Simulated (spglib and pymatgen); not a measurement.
A powder of Tb5BiPt2 is tetragonal.

Simulated powder pattern, Cu Kα, λ = 1.54184 Å (kinematic, ideal powder, no thermal factors, no anomalous dispersion; the 18 strongest lines at most, above 1 %, up to 2θ = 90°):

```
2θ (°)  I/Imax (%)
------  ----------
12.93           14
20.60         10.0
30.68           18
32.16          100
32.25           11
34.77           23
36.18           65
41.83           26
52.04          8.9
52.10          9.7
53.53           11
56.53          9.0
66.33           20
66.60          6.7
67.44           18
67.49          6.7
73.60          7.5
82.15          8.9
```

Q: Assign Miller indices and find the cell.

A: Centring I, a = b = 7.8508 Å, c = 13.6943 Å, α = β = γ = 90.00°. Lines: 12.93° (002), 20.60° (112), 30.68° (114), 32.16° (213), 32.25° (220), 34.77° (204), 36.18° (310), 41.83° (215), 52.04° (413), 52.10° (420), 53.53° (008), 56.53° (334), 66.33° (318), 66.60° (514), 67.44° (523), 67.49° (440), 73.60° (525), 82.15° (2 1 11). The structure behind the pattern has space group I4/mcm (No. 140); the lines alone need not fix it.

The structure is the DFT-relaxed one (GGA, GGA+U or r2SCAN) of Materials Project entry mp-1208418. By spglib and pymatgen, symprec 0.01 Å.
